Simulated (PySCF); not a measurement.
Gas-phase reaction: 3 SnBr4 + SnCl4 ⇌ 4 SnBr2 + 4 BrCl

Energies from PySCF (xtb for GFN2), thermal terms from the rigid-rotor harmonic-oscillator model, ideal gas at 1 bar. † marks an energy on the PBE0/def2-TZVP geometry and frequencies; other levels use their own. CCSD(T) freezes the core. All species are closed-shell singlets. Sn: scalar-relativistic def2 core potential, no spin-orbit coupling. Br: all electrons, no relativistic terms. CCSD(T) isn't extrapolated to the basis-set limit.

LDA/def2-TZVP† gives ΔH°(298 K) = 1021 kJ.

Question: What do GFN2-xTB, CCSD(T)/def2-SVP†, PBE/def2-TZVP† give?

Answer: GFN2-xTB: 199 kJ; CCSD(T)/def2-SVP†: 1112 kJ; PBE/def2-TZVP†: 884 kJ. For scale, ΔH°(298 K) is 1021 kJ at this level, 1051 kJ at ωB97M-V/def2-TZVP†, and runs from 199 to 1233 kJ over the 17 levels computed.
